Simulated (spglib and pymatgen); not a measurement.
Space group Pnma (No. 62); a = 10.587 Å, b = 3.561 Å, c = 12.383 Å, α = 90.00°, β = 90.00°, γ = 90.00°

```csv
atom,site,symmetry,x,y,z
Ba,4c,.m.,0.2480,0.2500,0.6483
Sm,4c,.m.,0.0771,0.2500,0.8888
Sm,4c,.m.,0.0768,0.2500,0.3890
O,4c,.m.,0.0707,0.2500,0.0756
O,4c,.m.,0.0172,0.7500,0.2825
O,4c,.m.,0.3804,0.2500,0.0183
O,4c,.m.,0.2894,0.2500,0.3341
```

Question: Generate every atomic position in the conventional cell.

Answer: 28 atoms, in fractional coordinates:

| atom | x | y | z |
|---|---|---|---|
| Ba | 0.2480 | 0.2500 | 0.6483 |
| Ba | 0.2520 | 0.7500 | 0.1483 |
| Ba | 0.7480 | 0.2500 | 0.8517 |
| Ba | 0.7520 | 0.7500 | 0.3517 |
| Sm | 0.0771 | 0.2500 | 0.8888 |
| Sm | 0.4229 | 0.7500 | 0.3888 |
| Sm | 0.5771 | 0.2500 | 0.6112 |
| Sm | 0.9229 | 0.7500 | 0.1112 |
| Sm | 0.0768 | 0.2500 | 0.3890 |
| Sm | 0.4232 | 0.7500 | 0.8890 |
| Sm | 0.5768 | 0.2500 | 0.1110 |
| Sm | 0.9232 | 0.7500 | 0.6110 |
| O | 0.0707 | 0.2500 | 0.0756 |
| O | 0.4293 | 0.7500 | 0.5756 |
| O | 0.5707 | 0.2500 | 0.4244 |
| O | 0.9293 | 0.7500 | 0.9244 |
| O | 0.0172 | 0.7500 | 0.2825 |
| O | 0.4828 | 0.2500 | 0.7825 |
| O | 0.5172 | 0.7500 | 0.2175 |
| O | 0.9828 | 0.2500 | 0.7175 |
| O | 0.1196 | 0.7500 | 0.5183 |
| O | 0.3804 | 0.2500 | 0.0183 |
| O | 0.6196 | 0.7500 | 0.9817 |
| O | 0.8804 | 0.2500 | 0.4817 |
| O | 0.2106 | 0.7500 | 0.8341 |
| O | 0.2894 | 0.2500 | 0.3341 |
| O | 0.7106 | 0.7500 | 0.6659 |
| O | 0.7894 | 0.2500 | 0.1659 |

The structure is the DFT-relaxed one (GGA, GGA+U or r2SCAN) of Materials Project entry mp-17960. By spglib and pymatgen, symprec 0.01 Å.
